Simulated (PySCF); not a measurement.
Computed with M06-2X/def2-TZVP // PBE0-D3(BJ)/def2-TZVP in PySCF. Gas-phase values, no solvent. 

Reference species (SMILES): `[F][AlH]` (neutral, multiplicity 2).

```json
{
  "dipole_moment": "1.82 D"
}
```

Changed species: `[AlH2]` (radical fragment; the reference has radical fragment).

Q: What does the change do to the dipole moment?

A: the dipole moment drops by 1.14 D, to 0.68 D.
